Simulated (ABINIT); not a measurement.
ABINIT 10.0.3, DFT, PBE, plane waves, JTH v2.0 PBE PAW: KMgF3, atoms displaced (from the phase in space group 221, mp-3448) (F3MgK), 5 atoms. Basis and mesh were picked for this test and aren't claimed converged.

| Item | Result |
|---|---|
| cell | 3.98, 3.98, 3.98 Å; 90, 90, 90° |
| distance to the nearest atom | 1.91 to 2.77 Å |
| task | scf |
| ecut | 17.5 Ha |
| pawecutdg | 35 Ha |
| nband | 24 |
| k mesh (ngkpt) | 4×4×4 |
| shiftk | 0×0×0 |
| nstep | 100 |
| tolvrs | 1e-09 |
| occopt | 1 |
| prtwf | 0 |
| prtden | 0 |
| paral_kgb | 1 |
| ranks over k-points and spins (np_spkpt) | 2 |
| ranks over bands (npband) | 1 |
| ranks over FFT planes (npfft) | 1 |
| bands a rank in one block (bandpp) | 24 |
| wfoptalg | 114 |
| nline | 4 (default) |
| kptopt | 1 (default) |
| k-points after symmetry | 36 |
| bands | 24 |
| symmetry operations | 1 |

Settings of this run: diemac = 12, iprcel = 0, iscf = 17, diemix = 0.2, npulayit = 7, dielng = 1.07748; 2 ranks.

```tsv
iteration	deltaE (Ha)	residm	nres2
1	-1.657E+02	5.236E-04	2.329E+01
2	4.969E-02	1.327E-05	7.760E+00
3	2.524E-02	3.305E-06	1.595E+00
4	2.087E-03	6.793E-06	1.391E-01
5	-9.349E-05	3.015E-05	1.531E-01
6	2.906E-04	1.340E-05	8.798E-03
7	2.724E-06	1.132E-05	2.187E-03
8	-6.071E-06	1.045E-05	2.855E-04
9	-4.235E-06	3.290E-06	1.116E-04
10	-2.829E-06	5.330E-06	3.336E-05
11	-1.982E-06	2.043E-06	2.012E-05
12	-1.278E-06	1.589E-06	1.270E-05
13	-8.183E-07	1.421E-06	8.125E-06
14	-5.244E-07	6.362E-07	5.200E-06
15	-3.352E-07	8.125E-07	3.339E-06
16	-2.145E-07	2.925E-07	2.143E-06
17	-1.373E-07	4.272E-07	1.386E-06
18	-8.782E-08	2.321E-07	8.850E-07
19	-5.628E-08	2.536E-07	5.659E-07
20	-3.593E-08	9.296E-08	3.615E-07
21	-2.316E-08	2.857E-07	2.292E-07
22	-1.475E-08	4.304E-08	1.470E-07
23	-9.449E-09	2.061E-07	9.422E-08
24	-6.037E-09	2.218E-08	6.045E-08
25	-3.864E-09	2.405E-07	3.878E-08
26	-2.475E-09	1.818E-08	2.471E-08
27	-1.581E-09	2.352E-07	1.580E-08
28	-1.011E-09	8.866E-09	1.011E-08
29	-6.474E-10	2.366E-07	6.487E-09
30	-4.159E-10	1.178E-08	4.145E-09
31	-2.659E-10	6.015E-08	2.664E-09
32	-1.708E-10	8.405E-09	1.698E-09
33	-1.085E-10	6.815E-08	1.089E-09
34	-6.946E-11	7.746E-09	6.976E-10
```

It converged after 34 SCF iterations.

Q: Which change of one setting makes this cycle converge in far fewer steps?

A: One answer among several that fit: diemix = 0.7 (default) (11 SCF iterations), all else kept. The other changes of this size gave: diemix = 0.4 (15). The first change moves the result by: energy under 0.001 meV/atom, forces (largest component) 0.0080 meV/Å, pressure under 0.001 GPa. Counts are of single runs.
